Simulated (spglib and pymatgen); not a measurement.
# SrC2 in I4/mmm

Space group I4/mmm (No. 139); a = b = 4.0978 Å, c = 6.8133 Å, α = β = γ = 90.00°

```tsv
atom	site	symmetry	x	y	z
Sr	2a	4/mmm	0.0000	0.0000	0.0000
C	4e	4mm	0.0000	0.0000	0.4079
```

The cell is strained by -3 % along [110]; perpendicular directions and fractional coordinates are kept.

**Question.** Which space group has the crystal after this change?

**Answer.** Orthorhombic, point group mmm (order 8, from 16), Pearson symbol oF12. Sites in one of the equivalent settings:

Space group Fmmm (No. 69); a = 5.6213 Å, b = 5.7951 Å, c = 6.8133 Å, α = 90.00°, β = 90.00°, γ = 90.00°

```csv
atom,site,symmetry,x,y,z
Sr,4a,mmm,0.0000,0.0000,0.0000
C,8i,mm2,0.0000,0.0000,0.4079
```

Coordinates from mp-2630 of the Materials Project (computed, not measured). (spglib and pymatgen; tolerance 0.01 Å.)
